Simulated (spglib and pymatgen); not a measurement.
Space group Fm-3m (No. 225); a = b = c = 8.5448 Å, α = β = γ = 90.00°

```tsv
atom	site	symmetry	x	y	z
Ba	8c	-43m	0.2500	0.2500	0.2500
Tb	4a	m-3m	0.0000	0.0000	0.0000
Sb	4b	m-3m	0.5000	0.5000	0.5000
O	24e	4m.m	0.0000	0.0000	0.2638
```

Problem. How many optical modes are there at Γ, of which symmetry, and which show in IR and Raman spectra?

Solution. Point group m-3m, 10 atoms in the primitive cell, 30 modes. Γ = A1g + Eg + T1g + 2T2g + 5T1u + T2u. Acoustic: T1u. IR active: 4T1u. Raman active: A1g + Eg + 2T2g. Silent: T1g + T2u. (Labels as in phonopy's character tables, standard setting.)

The structure is the DFT-relaxed one (GGA, GGA+U or r2SCAN) of Materials Project entry mp-6265. (spglib and pymatgen; tolerance 0.01 Å.)
